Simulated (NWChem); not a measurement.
|  | SMILES | formula | geometry optimised at |
|---|---|---|---|
| A | C=C=C[SiH2]Cl | C3H5ClSi | PBE0/def2-SVP |
| B | ClC1=CCC1 | C4H5Cl | PBE0/def2-SVP |
| C | C[SiH2]CF | C2H7FSi | PBE0/def2-SVP |
| D | C(=C=CC)Cl | C4H5Cl | PBE0/def2-SVP |

Q: Rank by dipole moment, lowest first, as NWChem gives it at PBE/def2-TZVP. Flexible species stand in one conformer each, which need not be the lowest.

A: C (1.26 D), B (1.54 D), A (1.82 D), D (2.10 D)
